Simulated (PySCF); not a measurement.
Gas-phase reaction: 2 GeF3 + 3 H2 → Ge2H6 + 6 F

Energies from PySCF, thermal terms from the rigid-rotor harmonic-oscillator model, ideal gas at 1 bar. † marks an energy on the PBE0/def2-TZVP geometry and frequencies; other levels use their own. CCSD(T) freezes the core. 6-31G* has spherical d functions here. Open shells (unrestricted): GeF3 (multiplicity 2), F (multiplicity 2); the rest are closed-shell singlets. Spin-orbit splitting is ignored; it lowers the true energy and changes the entropy of F. B3LYP is the form with VWN-RPA correlation. Ge: all electrons, no relativistic terms. GeF3: computed as isolated molecules; such fragments, hydroxides, amides, oligomers or adducts are transient or little studied in the gas. CCSD(T) isn't extrapolated to the basis-set limit.

| level | ΔH°(298 K), kJ |
|---|---|
| B3LYP/def2-TZVP† | 2086 |
| CCSD(T)/def2-SVP† | 1893 |
| CCSD(T)/def2-TZVPP† | 2032 |
| HF/6-31G* | ___ |
| PBE0/def2-QZVP† | ___ |
| PBE0/def2-SVP† | ___ |
| PBE0/def2-TZVP | 2034 |
| r2SCAN/def2-TZVP† | 2125 |
| LDA/def2-TZVP† | ___ |

Problem. What belongs in the gaps?

Solution. 
- HF/6-31G*, ΔH°(298 K), kJ: 1294
- PBE0/def2-QZVP†, ΔH°(298 K), kJ: 2049
- PBE0/def2-SVP†, ΔH°(298 K), kJ: 1977
- LDA/def2-TZVP†, ΔH°(298 K), kJ: 2518
